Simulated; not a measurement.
# Ti2NOF MXene bilayer (like faces together) in a perpendicular field, part 3 of 3

What dipole does a perpendicular field induce in the Ti2NOF MXene bilayer (like faces together)? A positive field points along +c.

Plane-wave DFT, PBE-D4, built-in PAW.

So far. Step 7 (Atoms held, field 0.2 V/Å): The dipole is 0.103 e·Å. Step 8 (Single point, field 0.3 V/Å): The dipole is 0.155 e·Å.

## 9. Response, atoms held

This step: plane-wave DFT, PBE-D4, built-in PAW; response to a field along the normal, atoms held.

The dipoles give the slope, and the difference of two potentials shows where the field is screened.

Numbers from this step:

| Item | Value |
| --- | --- |
| equivalent conductor thickness p/(ε₀AE) | 12.10 Å |
| distance between the outer atoms | 11.81 Å |

The dipole of the cell by applied field:

| applied field (V/Å) | dipole of the cell (e·Å) |
| --- | --- |
| -0.050 | -0.0257 |
| 0.000 | 3.9e-5 |
| 0.050 | 0.0258 |
| 0.100 | 0.0516 |
| 0.200 | 0.103 |
| 0.300 | 0.155 |

Local field over the applied field, running mean. From the potentials at -0.05 and 0.05 V/Å; running mean over 2.5 Å. Local field over applied field against z:

| z (Å) | local field over applied field |
| --- | --- |
| 5 | 1.000 |
| 6 | 0.996 |
| 7 | 0.951 |
| 8 | 0.739 |
| 9 | 0.447 |
| 10 | 0.180 |
| 11 | 0.0494 |
| 12 | -0.00620 |
| 13 | -0.00213 |
| 14 | 0.00342 |
| 15 | 0.00578 |
| 16 | 0.00269 |
| 17 | -0.00373 |
| 18 | -0.00389 |
| 19 | 0.0689 |
| 20 | 0.218 |
| 21 | 0.504 |
| 22 | 0.790 |
| 23 | 0.968 |
| 24 | 0.998 |
| 25 | 1.000 |

The induced electron density oscillates, so the rows of the table below give means over windows of 0.5 Å about each position, cut where the curve ends. Its maxima inside the range that stand out by 2 % of the span (Å: e/Å³ per V/Å): 8.50: 0.00341, 9.09: 0.00189, 10.29: 0.00207, 17.89: 1.5e-4, 20.27: 1.4e-5, 20.87: -0.00146. Its minima: 8.94: 0.00146, 9.54: -1.4e-5, 11.92: -1.6e-4, 19.53: -0.00207, 20.72: -0.00189, 21.32: -0.00341.

Electrons, planar mean, per unit field. Induced electron density against z; means over each step:

| z (Å) | induced electron density (e/Å³ per V/Å) |
| --- | --- |
| 4.5 | 2.2e-7 |
| 5.0 | 8.5e-7 |
| 5.5 | 3.3e-6 |
| 6.0 | 1.3e-5 |
| 6.5 | 5.5e-5 |
| 7.0 | 2.1e-4 |
| 7.5 | 7.3e-4 |
| 8.0 | 0.00215 |
| 8.5 | 0.00299 |
| 9.0 | 0.00168 |
| 9.5 | 4.3e-4 |
| 10.0 | 0.00130 |
| 10.5 | 0.00131 |
| 11.0 | 3.3e-4 |
| 11.5 | 2.6e-5 |
| 12.0 | -1.2e-4 |
| 12.5 | -1.9e-5 |
| 13.0 | -6.9e-6 |
| 13.5 | -4.9e-5 |
| 14.0 | -4.1e-5 |
| 14.5 | -2.3e-5 |
| 15.0 | 4.7e-6 |
| 15.5 | 3.0e-5 |
| 16.0 | 5.5e-5 |
| 16.5 | 2.2e-5 |
| 17.0 | 1.7e-5 |
| 17.5 | 4.4e-5 |
| 18.0 | 1.1e-4 |
| 18.5 | -1.1e-4 |
| 19.0 | -5.7e-4 |
| 19.5 | -0.00170 |
| 20.0 | -6.5e-4 |
| 20.5 | -0.00101 |
| 21.0 | -0.00201 |
| 21.5 | -0.00307 |
| 22.0 | -0.00148 |
| 22.5 | -4.7e-4 |
| 23.0 | -1.3e-4 |
| 23.5 | -3.2e-5 |
| 24.0 | -7.9e-6 |
| 24.5 | -2.0e-6 |
| 25.0 | -5.0e-7 |
| 25.5 | -1.6e-7 |

By hand: between -0.05 and 0.05 V/Å the dipole changes by 0.05158 e·Å, a slope of 0.5158 e·Å²/V. A perfect conductor of thickness t has p = ε₀AEt, so t = 180.95 × 0.5158 / 7.712 = 12.10 Å (e/ε₀ = 180.95 V·Å, A in Å²).

The induced dipole is that of a conductor 12.10 Å thick.

## 10. Relaxing in the field, field 0.1 V/Å

This step: plane-wave DFT, PBE-D4, built-in PAW.

Now the atoms may follow the field. A weak field makes forces of meV/Å to tens of meV/Å, so the force tolerance is set well below the usual one.

input.yaml reads:

```yaml
crystal:
  lattice:
    - [2.9842144047, 0.0, 0.0]
    - [-1.4921072023, 2.5844054848, 0.0]
    - [0.0, 0.0, 29.8118155716]
  atoms:
    - { symbol: F, position: [0.3333333333, 0.6666666667, 0.3018937233] }
    - { symbol: Ti, position: [0.6666666667, 0.3333333333, 0.3445699964] }
    - { symbol: "N", position: [0.0, 0.0, 0.3822738785] }
    - { symbol: Ti, position: [0.3333333333, 0.6666666667, 0.4245637986] }
    - { symbol: O, position: [0.6666666667, 0.3333333333, 0.4562448213] }
    - { symbol: F, position: [0.6666666667, 0.3333333333, 0.6981062767] }
    - { symbol: Ti, position: [0.0, 0.0, 0.6554369039] }
    - { symbol: "N", position: [0.3333333333, 0.6666666667, 0.6177079628] }
    - { symbol: Ti, position: [0.6666666667, 0.3333333333, 0.5753701469] }
    - { symbol: O, position: [0.0, 0.0, 0.5438217836] }
kpoints:
  mp_grid: { grid: [12, 12, 1] }
hamiltonian:
  xc: pbe
  dispersion: d4
scf:
  occupations: { method: fermi_dirac, width: 0.02585 }
  convergence: { dr2_threshold: 1.0e-10 }
efield:
  axis: 3
  dipole_correction: true
  ramp_position: 0.97
  ramp_width: 0.06
  amplitude: 0.1
relax:
  f_tol: 0.001
  max_steps: 60
output:
  write_potential: true
  write_density: true
  volumetric_format: npy
```

Run with:

```bash
dft run input.yaml --threads 4 --pin off --max-ram 6144MiB --backend cpu --events-out ev --progress --plain --runs-dir out
```

Numbers of over 12 decimals in the logs are rounded to 6 here.

The program printed:

```text
[...]
Crystal: 10 atoms, lattice volume = 229.921 Å³
Basis set: ecut = 420 eV, 4371 PW (Γ), exchange–correlation on 40×40×400 points (8 copies of the dense FFT grid, shifted against one another)
Bands: 52, of which v1, the nominal top of the filled ones, is band 42 counted from 1 (41 counted from 0)
Symmetry: 6 space group operations
[...]
k-points: 19 of 144 (time reversal used)
[...]
SCF iter   1: F=—  HF=-13544.606809 eV  |F-HF|=—  |Δ(HF+E_count)|=         —  Δρ=1.24e-1  dr2=4.80e1  ethr=3.10e-3  p=0.057 e·Å  D=4.49e-2 V/Å  ΔV_dip=-1.34 eV  dr2_dipole=5.50e-4  V_vac-E_F(+/−)=8.24/6.89 eV  ⟨swp⟩=7.6  Hψ=4478  notcnv=0
[...]
SCF iter  15: F=-13533.860356 eV  HF=-13533.860356 eV  |F-HF|=1.93e-10  |Δ(HF+E_count)|=  1.40e-10  Δρ=8.52e-8  dr2=1.85e-11  ethr=1.00e-12  p=0.052 e·Å  D=4.09e-2 V/Å  ΔV_dip=-1.22 eV  dr2_dipole=1.42e-12  V_vac-E_F(+/−)=5.25/3.78 eV  ⟨swp⟩=8.1  Hψ=5258  notcnv=0
SCF 1 converged in 15 iterations: F = -13533.860356 eV  dr2 = 1.85e-11
[...]
relax step   1: F+E_penalty+E_count = -13533.86035575 eV  Δ(F+E_penalty+E_count) = +0.000e0 eV  max|allowed force component| = 4.393e-2 eV/Å  Δτ_max = 0.0000 Å  (15 SCF iters, accepted)
[...]
SCF iter   9: F=-13533.860471 eV  HF=-13533.860471 eV  |F-HF|=1.64e-10  |Δ(HF+E_count)|=  4.91e-11  Δρ=7.57e-8  dr2=2.71e-11  ethr=1.00e-12  p=0.054 e·Å  D=4.22e-2 V/Å  ΔV_dip=-1.26 eV  dr2_dipole=2.95e-12  V_vac-E_F(+/−)=5.24/3.81 eV  ⟨swp⟩=7.3  Hψ=5541  notcnv=0
SCF 2 converged in 9 iterations: F = -13533.860471 eV  dr2 = 2.71e-11
relax step   2: F+E_penalty+E_count = -13533.86047147 eV  Δ(F+E_penalty+E_count) = -1.157e-4 eV  max|allowed force component| = 1.102e-2 eV/Å  Δτ_max = 0.0029 Å  (9 SCF iters, accepted)
SCF iter   1: F=—  HF=-13533.860526 eV  |F-HF|=—  |Δ(HF+E_count)|=         —  Δρ=5.77e-5  dr2=5.12e-5  ethr=1.92e-6  p=0.054 e·Å  D=4.22e-2 V/Å  ΔV_dip=-1.26 eV  dr2_dipole=2.90e-5  V_vac-E_F(+/−)=5.24/3.81 eV  ⟨swp⟩=1.2  Hψ=1308  notcnv=0  defer=63
[...]
SCF iter   8: F=-13533.860479 eV  HF=-13533.860479 eV  |F-HF|=3.82e-11  |Δ(HF+E_count)|=  4.82e-10  Δρ=8.72e-8  dr2=6.57e-11  ethr=1.00e-12  p=0.054 e·Å  D=4.26e-2 V/Å  ΔV_dip=-1.27 eV  dr2_dipole=2.73e-11  V_vac-E_F(+/−)=5.23/3.82 eV  ⟨swp⟩=8.2  Hψ=5506  notcnv=0
SCF 3 converged in 8 iterations: F = -13533.860479 eV  dr2 = 6.57e-11
relax step   3: F+E_penalty+E_count = -13533.86047884 eV  Δ(F+E_penalty+E_count) = -7.369e-6 eV  max|allowed force component| = 1.697e-3 eV/Å  Δτ_max = 0.0011 Å  (8 SCF iters, accepted)
SCF iter   1: F=—  HF=-13533.860522 eV  |F-HF|=—  |Δ(HF+E_count)|=         —  Δρ=3.14e-5  dr2=7.65e-6  ethr=1.78e-7  p=0.054 e·Å  D=4.26e-2 V/Å  ΔV_dip=-1.27 eV  dr2_dipole=6.62e-7  V_vac-E_F(+/−)=5.23/3.82 eV  ⟨swp⟩=1.4  Hψ=1310  notcnv=0  defer=62
[...]
SCF iter   6: F=-13533.860479 eV  HF=-13533.860479 eV  |F-HF|=2.73e-11  |Δ(HF+E_count)|=  8.99e-10  Δρ=1.24e-7  dr2=4.69e-11  ethr=1.00e-12  p=0.054 e·Å  D=4.26e-2 V/Å  ΔV_dip=-1.27 eV  dr2_dipole=2.10e-13  V_vac-E_F(+/−)=5.23/3.82 eV  ⟨swp⟩=8.4  Hψ=5607  notcnv=0
SCF 4 converged in 6 iterations: F = -13533.860479 eV  dr2 = 4.69e-11
relax step   4: F+E_penalty+E_count = -13533.86047898 eV  Δ(F+E_penalty+E_count) = -1.450e-7 eV  max|allowed force component| = 6.642e-4 eV/Å  Δτ_max = 0.0003 Å  (6 SCF iters, accepted)
[...]
the band table was solved once a step of the walk had ended and its energy, with any forces and stress, was formed, with the checks that follow a solve (5618 applications of the Hamiltonian). They found nothing against the state; the energy, forces and stress were not computed again (output.eigenvalues in the input reference)
[...]
SCF converged after 6 iterations
Free energy (F): -13533.860479 eV
[...]
Internal energy: -13533.848110 eV  (E = F + TS)
E sigma→0 (E₀):  -13533.854295 eV
Entropy (-TS):   -0.012369 eV (-1.237 meV/atom)
Fermi energy:    3.351840 eV
Dipole field:    D = 0.042646 V/Å  (p = 0.054186 e·Å, saw-weighted, corrected)
Work function:   not extracted (applied field tilts the vacuum); planar V_es + V_field profile in the machine report
[...]
--- Forces (eV/Å), atoms counted from 1 ---
  atom   1  F      0.00000000     0.00000000     0.00020759
  atom   2  Ti     0.00000000     0.00000000     0.00005742
  atom   3  N      0.00000000     0.00000000    -0.00012489
  atom   4  Ti     0.00000000     0.00000000    -0.00032172
  atom   5  O     -0.00000000    -0.00000000     0.00011123
  atom   6  F     -0.00000000     0.00000000     0.00005502
  atom   7  Ti     0.00000000     0.00000000     0.00014748
  atom   8  N      0.00000000     0.00000000    -0.00066436
  atom   9  Ti    -0.00000000    -0.00000000     0.00012564
  atom  10  O     -0.00000000    -0.00000000     0.00040523
  max |Σ_I F_I| component: 1.37e-6 eV/Å
--- Band table (eV; the first three rows and the last of 19) ---
  k-point 0: bands = [... 38 lower, 0.0145, 0.0380, 3.3026, 3.3026, 3.3073, 3.3073, 3.7424, 3.8448, ... 6 higher]
  k-point 1: bands = [... 38 lower, -0.0570, 0.1654, 3.1995, 3.2005, 3.4029, 3.4073, 3.7740, 3.8463, ... 6 higher]
  k-point 2: bands = [... 38 lower, -0.0406, 0.1716, 2.9300, 2.9541, 3.6747, 3.6787, 3.8427, 3.8581, ... 6 higher]
  k-point 18: bands = [... 38 lower, -0.3584, -0.2689, 3.7340, 3.7348, 3.9551, 3.9651, 4.3208, 4.3210, ... 6 higher]
--- Relaxed structure (4 steps of the walk, 4 accepted, 0 SCFs on fresh bases) ---
  F+E_penalty+E_count = -13533.86047898 eV   max|allowed force component| = 6.642e-4 eV/Å
  atoms:
    - { symbol: F, position: [0.333333, 0.666667, 0.301769] }
    - { symbol: Ti, position: [0.666667, 0.333333, 0.344578] }
    - { symbol: N, position: [-1.7755680377218844e-17, -2.2201831153257484e-17, 0.382281] }
    - { symbol: Ti, position: [0.333333, 0.666667, 0.424566] }
    - { symbol: O, position: [0.666667, 0.333333, 0.456256] }
    - { symbol: F, position: [0.666667, 0.333333, 0.698077] }
    - { symbol: Ti, position: [-1.7705635974294804e-17, -2.2185149685615945e-17, 0.655489] }
    - { symbol: N, position: [0.333333, 0.666667, 0.617735] }
    - { symbol: Ti, position: [0.666667, 0.333333, 0.575395] }
[...]
```

The job ended after 46 s (4 threads of Arm Neoverse N1, shared host; peak memory 0.64 GiB).

No atom moved by 0.005 Å in the relaxation.

Numbers from this step:

* energy at zero smearing: -13533.8543 eV
* dipole along the normal: 0.05419 e·Å

The relaxation took 4 steps and lowered the energy by 1.2e-4 eV; the largest force on the free atoms ends at 6.6e-4 eV/Å.

The dipole is 0.0542 e·Å.

## 11. Field on, atoms free, field -0.1 V/Å

The opposite sign, again from the field-free geometry; the difference of the two cancels what relaxes without a field.

input.yaml: that of step 10 with these lines changed.

```diff
@@ -29,3 +29,3 @@
   ramp_width: 0.06
-  amplitude: 0.1
+  amplitude: -0.1
 relax:
```

The program printed:

```text
[...]
Crystal: 10 atoms, lattice volume = 229.921 Å³
Basis set: ecut = 420 eV, 4371 PW (Γ), exchange–correlation on 40×40×400 points (8 copies of the dense FFT grid, shifted against one another)
Bands: 52, of which v1, the nominal top of the filled ones, is band 42 counted from 1 (41 counted from 0)
Symmetry: 6 space group operations
[...]
- { symbol: N, position: [-1.779820304113795e-17, -2.2216005374564012e-17, 0.382243] }
    - { symbol: Ti, position: [0.333333, 0.666667, 0.424534] }
    - { symbol: O, position: [0.666667, 0.333333, 0.456219] }
    - { symbol: F, position: [0.666667, 0.333333, 0.698235] }
[...]
- { symbol: N, position: [0.333333, 0.666667, 0.617706] }
    - { symbol: Ti, position: [0.666667, 0.333333, 0.575373] }
[...]
[key lines of the parts left out:]
SCF converged after 6 iterations
Free energy (F): -13533.860444 eV
Fermi energy:    3.351820 eV
Dipole field:    D = -0.042378 V/Å  (p = -0.053847 e·Å, saw-weighted, corrected)
```

Elapsed: 50 s, on 4 threads; peak memory 0.63 GiB; 3.2 min of CPU time.

Hardly anything moved in the relaxation; the energy changed by under 0.2 meV an atom.

This step gave:

| Property | Result |
| --- | --- |
| dipole along the normal | -0.05385 e·Å |

The relaxation took 4 steps and lowered the energy by 1.2e-4 eV; the largest force on the free atoms ends at 6.6e-4 eV/Å.

The dipole is -0.0538 e·Å.

## 12. Response, atoms relaxed

This step: plane-wave DFT, PBE-D4, built-in PAW; response to a field along the normal, atoms relaxed.

The same analysis on the two relaxed runs holds the ionic part too; their mesh is coarser, so small differences from the held value can come from that.

This step gave:

| Quantity | Value |
| --- | --- |
| equivalent conductor thickness p/(ε₀AE) | 12.67 Å |

Table of dipole of the cell by applied field:

| applied field (V/Å) | dipole of the cell (e·Å) |
| --- | --- |
| -0.1000 | -0.0538 |
| 0.1000 | 0.0542 |

Local field over the applied field, running mean. From the potentials at -0.1 and 0.1 V/Å; running mean over 2.5 Å. The local field over applied field by z:

z (Å), local field over applied field and a bar from the least value:
```
        5       1.00 ##############################
        6       1.00 ##############################
        7       0.90 ###########################
        8       0.81 #########################
        9       0.36 #############
       10       0.16 ########
       11      -0.07 ##
       12       0.02 ####
       13      -0.01 ###
       14       0.00 ####
       15       0.04 #####
       16      -0.01 ###
       17      -0.01 ###
       18       0.02 ####
       19      -0.13 
       20       0.23 ##########
       21       0.44 ###############
       22       0.79 ########################
       23       0.95 #############################
       24       1.00 ##############################
       25       1.00 ##############################
```

Electrons, planar mean, per unit field. Table of induced electron density by z:

z (Å), induced electron density (e/Å³ per V/Å) and a bar from the least value:
```
      5.5     0.0000 ##############
      6.0     0.0000 ##############
      6.5     0.0001 ##############
      7.0     0.0002 ##############
      7.5     0.0011 ##############
      8.0     0.0057 ################
      8.5     0.0353 ##########################
      9.0     0.0005 ##############
      9.5    -0.0397 #
     10.0    -0.0221 #######
     10.5     0.0155 ###################
     11.0     0.0042 ###############
     11.5     0.0024 ###############
     12.0    -0.0020 #############
     12.5    -0.0053 ############
     13.0     0.0055 ################
     13.5    -0.0004 ##############
     14.0     0.0085 #################
     14.5     0.0018 ###############
     15.0    -0.0001 ##############
     15.5    -0.0026 #############
     16.0    -0.0053 ############
     16.5     0.0005 ##############
     17.0    -0.0025 #############
     17.5     0.0061 ################
     18.0    -0.0026 #############
     18.5    -0.0007 ##############
     19.0    -0.0122 ##########
     19.5    -0.0036 #############
     20.0     0.0281 #######################
     20.5     0.0485 ##############################
     21.0    -0.0425 
     21.5    -0.0189 ########
     22.0    -0.0031 #############
     22.5    -0.0006 ##############
     23.0    -0.0001 ##############
     23.5     0.0000 ##############
     24.0     0.0000 ##############
     24.5     0.0000 ##############
```

The induced dipole is that of a conductor 12.67 Å thick.

## 13. A changed input

This step: plane-wave DFT, PBE-D4, built-in PAW.

An input spoilt on purpose, to show how the run answers: it repeats the earlier run at 0.05 V/Å with efield.ramp_width from 0.06 to 0.9, and scf.max_iter set to 60.

input.yaml: that of step 11 with these lines changed.

```diff
@@ -17,3 +17,6 @@
 kpoints:
-  mp_grid: { grid: [12, 12, 1] }
+  mp_grid: { grid: [18, 18, 1] }
+  band_path:
+    path: [[0, 0, 0], [0.5, 0, 0], [0.33333333, 0.33333333, 0], [0, 0, 0]]
+    npoints: 16
 hamiltonian:
@@ -24,2 +27,3 @@
   convergence: { dr2_threshold: 1.0e-10 }
+  max_iter: 60
 efield:
@@ -28,7 +32,4 @@
   ramp_position: 0.97
-  ramp_width: 0.06
-  amplitude: -0.1
-relax:
-  f_tol: 0.001
-  max_steps: 60
+  ramp_width: 0.9
+  amplitude: 0.05
 output:
```

The program printed:

```text
Engine: dft, aarch64-unknown-linux-gnu
Pseudopotentials: kind: paw
Pseudopotential: F, paw, valence charge 7, recommended cutoff 420 eV (normal), F.paw
Pseudopotential: Ti, paw, valence charge 12, recommended cutoff 420 eV (normal), Ti.paw
Pseudopotential: N, paw, valence charge 5, recommended cutoff 420 eV (normal), N.paw
Pseudopotential: O, paw, valence charge 6, recommended cutoff 420 eV (normal), O.paw
Functional definition: PBE
  parameter kappa = 0.804
  parameter beta = 0.066725
  exchange = pbe_x(kappa = kappa, mu = beta*pi^2/3)
  correlation = pbe_c(beta = beta)
Crystal: 10 atoms, lattice volume = 229.921 Å³
Basis set: ecut = 420 eV, 4371 PW (Γ)
Bands: 52, of which v1, the nominal top of the filled ones, is band 42 counted from 1 (41 counted from 0)
Symmetry: 6 space group operations
Space group: P3m1 (ITA 156), of the structure as read, at distance tolerance 6.1e-5 Å
k-points: 37 of 324 (time reversal used)
Non-local potential: F, projectors of the file, l = 0: 2, l = 1: 2, l = 2: 1
Non-local potential: Ti, projectors of the file, l = 0: 3, l = 1: 2, l = 2: 3, l = 3: 1
Non-local potential: N, projectors of the file, l = 0: 2, l = 1: 2, l = 2: 1
Non-local potential: O, projectors of the file, l = 0: 2, l = 1: 2, l = 2: 1
PAW form: soft (Blöchl's): semilocal exchange-correlation on the pseudo side does not see the compensation charge
PAW one-centre angular grid: F, 110 points (default); XC on 64 Gauss nodes
PAW one-centre angular grid: Ti, 590 points (default); XC on 64 Gauss nodes
PAW one-centre angular grid: N, 110 points (default); XC on 64 Gauss nodes
PAW one-centre angular grid: O, 110 points (default); XC on 64 Gauss nodes
Initial density: superposition of atomic densities (neutral atoms: chi_scale 0, normalization atom, screened)
Initial wavefunctions: pseudopotential atomic-orbital guess
Functional: x = pbe(κ = 0.804, μ = 0.219515), c = pbe(β = 0.066725)
Error: efield: ion 0 (F) at fractional coordinate 0.3019 along the field axis lies inside the sawtooth ramp with 2 of the planes that the density is read on at each end, [0.9600, 0.8800] — the ramp must sit in vacuum (an ion there feels the fictitious reversed slope); set or move the ramp (efield.ramp_position / ramp_width) or move the geometry
```

Elapsed: 0.59 s, on 4 threads; peak memory 0.39 GiB.

The run ended with an error.

The program's message: “Error: efield: ion 0 (F) at fractional coordinate 0.3019 along the field axis lies inside the sawtooth ramp with 2 of the planes that the density is read on at each end, [0.9600, 0.8800] — the ramp mu …”

The fault put into the input: a ramp so wide that it reaches the atoms.

## 14. The same run with other settings

Another changed input: it repeats the earlier run at 0.05 V/Å with scf.initial_density.chi_scale to 0.1 and total_charge to -1.

input.yaml: that of step 13 with these lines changed.

```diff
@@ -27,3 +27,3 @@
   convergence: { dr2_threshold: 1.0e-10 }
-  max_iter: 60
+  initial_density: { chi_scale: 0.1 }
 efield:
@@ -32,3 +32,3 @@
   ramp_position: 0.97
-  ramp_width: 0.9
+  ramp_width: 0.06
   amplitude: 0.05
@@ -38 +38,2 @@
   volumetric_format: npy
+total_charge: -1
```

The program printed:

```text
Error: efield: with total_charge ≠ 0 without external_charges — the saw-weighted dipole of a charged cell depends on the ramp position (the isolated-slab reference a dipole correction restores does not exist for a charged slab), so the field energy is ill-defined under the jellium convention; neutralise the cell or drop the efield: block, which crystal.periodic lets a charged slab do
```

Run time: 0.02 s. Hardware: 4 threads; peak memory 0.06 GiB.

The run ended with an error.

The program's message: “Error: efield: with total_charge ≠ 0 without external_charges — the saw-weighted dipole of a charged cell depends on the ramp position (the isolated-slab reference a dipole correction restores does no …”

## 15. Summary of results

```
gap without field                             : none
work function, upper face                     : 4.50 eV
equivalent conductor thickness, atoms held    : 12.1 Å
equivalent conductor thickness, atoms relaxed : 12.7 Å
```

In words: The induced dipole equals that of a perfect conductor 12.10 Å thick, while the outer atoms lie 11.81 Å apart. Letting the atoms follow the field adds 0.57 Å to the equivalent conductor thickness: the ionic part of the response. There is no gap over 0.03 eV, with or without the field. The main runs have no spin polarisation; a magnetic state could lie lower and would change these results. The MXene's terminations sit over the metal atoms of its far layer; the site over carbon or nitrogen, which some compounds prefer, was not run.

[Logs are printed without paths, hosts, clocks, repeated set-up lines and the standing remarks that a program may print on its own settings, such as how far it seeks lower states.]

[Hosts, paths, dates, database ids (printed as entryN), source tags and the programs' standing remarks are cut or masked in the printed files.]

[Maps of the electrostatic potential energy from the program leave out the sawtooth potential of an applied field or a dipole correction, so their vacuum need not be flat; planar profiles and work functions include it.]
